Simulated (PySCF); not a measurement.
Gas-phase reaction: 4 CH3OH → 2 HCOOH + 3 H2 + 2 CH3

Computed with PySCF (xtb for GFN2) and rigid-rotor harmonic-oscillator thermochemistry at 1 bar. 'Table' is the NASA 1993 thermochemical table (part measured, part estimated). † marks an energy on the PBE0/def2-TZVP geometry and frequencies; other levels use their own. 6-31G* has spherical d functions here. Open shells (unrestricted): CH3 (multiplicity 2); the rest are closed-shell singlets. GFN2 has no spin-polarisation term. B3LYP is the form with VWN-RPA correlation.

Levels: a) ωB97X-V/def2-TZVP†; b) HF/6-31G*; c) LDA/def2-TZVP†; d) B3LYP/6-31G*; e) GFN2-xTB.

Order the levels by the distance of their ΔH°(298 K) from the table for this reaction, closest first.

a (+0 kJ), d (-64 kJ), c (+89 kJ), b (-147 kJ), e (+246 kJ)

The table gives 340 kJ. The order holds for this reaction alone, and for the 1993 entries, some of which have been revised since.
